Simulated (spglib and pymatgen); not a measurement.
A powder of K2SO3 is trigonal.

Simulated powder pattern, Cu Kα, λ = 1.54184 Å (kinematic, ideal powder, no thermal factors, no anomalous dispersion; the 18 strongest lines at most, above 1 %, up to 2θ = 90°):

```tsv
2θ (°)	I/Imax (%)
21.09	13
25.03	14
29.60	89
30.39	100
36.63	16
42.94	57
52.52	12
53.01	22
54.48	12
61.45	16
63.23	10.0
70.09	16
71.34	17
77.87	5.9
85.04	7.8
85.43	10
86.62	6.8
88.59	7.4
```

**Question.** What lattice and cell parameters give these lines?

**Answer.** Centring P, a = 6.036 Å, b = 6.036 Å, c = 7.117 Å, α = 90.00°, β = 90.00°, γ = 120.00°. Lines: 21.09° (0 1 -1 1)+(1 0 -1 1), 25.03° (0002), 29.60° (1 1 -2 0), 30.39° (0 1 -1 2)+(1 0 -1 2), 36.63° (0 2 -2 1)+(2 0 -2 1), 42.94° (2 0 -2 2)+(0 2 -2 2), 52.52° (3 0 -3 0), 53.01° (1 2 -3 2)+(2 1 -3 2), 54.48° (1 0 -1 4)+(0 1 -1 4), 61.45° (2 2 -4 0), 63.23° (0 2 -2 4)+(2 0 -2 4), 70.09° (3 1 -4 2)+(1 3 -4 2), 71.34° (2 1 -3 4)+(1 2 -3 4), 77.87° (0 4 -4 2)+(4 0 -4 2), 85.04° (4 1 -5 0), 85.43° (2 3 -5 2)+(3 2 -5 2), 86.62° (1 3 -4 4)+(3 1 -4 4), 88.59° (1 1 -2 6). The structure behind the pattern has space group P-3m1 (No. 164); the lines alone need not fix it.

Coordinates from mp-8483 of the Materials Project (computed, not measured). (spglib and pymatgen; tolerance 0.01 Å.)
